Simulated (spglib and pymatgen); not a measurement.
Space group P-4m2 (No. 115); a = b = 3.9076 Å, c = 8.6803 Å, α = β = γ = 90.00°

```
atom  site  symmetry       x       y       z
----  ----  --------  ------  ------  ------
Hf      2g      2mm.  0.0000  0.5000  0.2601
Ga      1b      -4m2  0.5000  0.5000  0.0000
Sb      2g      2mm.  0.5000  0.0000  0.3835
Sb      1a      -4m2  0.0000  0.0000  0.0000
```

**Question.** What layers does a cut along (110) meet, and what is the surface unit cell?

**Answer.** Surface mesh 5.526 Å × 8.680 Å, angle 90.0°, area 47.97 Å². The stacking repeats (up to a lateral shift) every 2.763 Å. Layers (atoms within 0.1 Å grouped), per mesh:

| layer | height (Å) | atoms | gap to next (Å) |
|---|---|---|---|
| 1 | 0.00 | Hf2 Sb2 | 1.38 |
| 2 | 1.38 | Ga Sb | 1.38 |

The structure is the DFT-relaxed one (GGA, GGA+U or r2SCAN) of Materials Project entry mp-1018709. (spglib and pymatgen; tolerance 0.01 Å.)
